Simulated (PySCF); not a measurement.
Gas-phase reaction: 3 SnCl2 + 2 H2 ⇌ 2 SnHCl3 + SnH2

Energies from PySCF, thermal terms from the rigid-rotor harmonic-oscillator model, ideal gas at 1 bar. † marks an energy on the PBE0/def2-TZVP geometry and frequencies. MP2 and CCSD(T) freeze the core. All species are closed-shell singlets. Sn: scalar-relativistic def2 core potential, no spin-orbit coupling. SnHCl3, SnH2: computed as isolated molecules; such fragments, hydroxides, amides, oligomers or adducts are transient or little studied in the gas. MP2 isn't extrapolated to the basis-set limit; its ΔH°(298 K) is 120.0 kJ in def2-SVP and 191.6 kJ in def2-TZVPP. CCSD(T) isn't extrapolated to the basis-set limit; its ΔH°(298 K) is 128.2 kJ in def2-SVP and 158.2 kJ in def2-TZVPP. The harmonic model lacks anharmonicity and excited electronic states, which grow with temperature; levels with a mode under 35 cm⁻¹ are left out. Soft modes under 120 cm⁻¹ make the harmonic entropy rough for SnCl2, SnHCl3.

ΔH° and ΔS° at 298 K: CCSD(T)/def2-SVP† 128 kJ, -258 J/K; HF/def2-TZVP† 143 kJ, -258 J/K; MP2/def2-SVP† 120 kJ, -258 J/K; PBE0/def2-QZVP† 186 kJ, -258 J/K.

**Question.** With the heat capacities included, give log10 K (1 bar) at 800, 1000, 1400, 1800, 2000 K from CCSD(T)/def2-SVP†, HF/def2-TZVP†, MP2/def2-SVP†, PBE0/def2-QZVP†.

**Answer.** 
```
T (K)  CCSD(T)/def2-SVP†  HF/def2-TZVP†  MP2/def2-SVP†  PBE0/def2-QZVP†
-----  -----------------  -------------  -------------  ---------------
800                -21.9          -22.8          -21.3            -25.7
1000               -20.2          -20.9          -19.7            -23.2
1400               -18.1          -18.6          -17.8            -20.2
1800               -16.8          -17.3          -16.6            -18.5
2000               -16.4          -16.8          -16.2            -17.9
```
